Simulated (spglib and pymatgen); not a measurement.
An unreduced description of a crystal follows.

```
Lu2B6Rh
1.0
   -1.03552    -3.91947    14.38839
   -3.28444     8.38865    -6.91597
   -0.11801    -9.42287     7.27737
B Lu Rh
24 8 4
Direct
  0.56972   0.71262   0.10390
  0.75622   0.33082   0.91740
  0.41822   0.38382   0.25540
  0.60502   0.43472   0.06860
  0.23132   0.61792   0.44230
  0.91822   0.41102   0.75540
  0.64122   0.86012   0.03240
  0.25622   0.46402   0.41740
  0.17652   0.21262   0.49710
  0.51492   0.11792   0.15870
  0.49002   0.96402   0.18360
  0.06972   0.08222   0.60390
  0.37302   0.72662   0.30060
  0.87302   0.06822   0.80060
  0.99002   0.83082   0.68360
  0.32802   0.88382   0.34560
  0.14122   0.93472   0.53240
  0.67652   0.58222   0.99710
  0.82802   0.91102   0.84560
  0.01492   0.67692   0.65870
  0.37322   0.22662   0.30040
  0.10502   0.36012   0.56860
  0.73132   0.17692   0.94230
  0.87322   0.56822   0.80040
  0.06752   0.02112   0.10610
  0.17872   0.27372   0.99490
  0.94452   0.73362   0.22910
  0.80172   0.23362   0.37190
  0.56752   0.77372   0.60610
  0.67872   0.52112   0.49490
  0.44452   0.06122   0.72910
  0.30172   0.56122   0.87190
  0.26302   0.82672   0.91060
  0.98322   0.46812   0.19040
  0.48322   0.32672   0.69040
  0.76302   0.96812   0.41060
```

Question: What is the symmetry of this crystal? Give space group, standard cell and sites.

Answer: Orthorhombic, point group mmm, Pearson symbol oP36; the primitive cell holds 36 atoms. Sites, in one of the equivalent choices of origin:

Space group Pbam (No. 55); a = 9.0386 Å, b = 11.3573 Å, c = 3.5745 Å, α = β = γ = 90.00°

```tsv
atom	site	symmetry	x	y	z
Lu	4h	..m	0.3214	0.4138	0.5000
Lu	4h	..m	0.4444	0.1263	0.5000
B	4g	..m	0.1082	0.4705	0.0000
B	4g	..m	0.1331	0.3166	0.0000
B	4g	..m	0.0534	0.0652	0.0000
B	4g	..m	0.4819	0.2873	0.0000
B	4g	..m	0.2501	0.0792	0.0000
B	4g	..m	0.2951	0.2364	0.0000
Rh	4h	..m	0.1399	0.1793	0.5000
```

The structure is the DFT-relaxed one (GGA, GGA+U or r2SCAN) of Materials Project entry mp-1211036. Worked out with spglib and pymatgen to 0.01 Å.
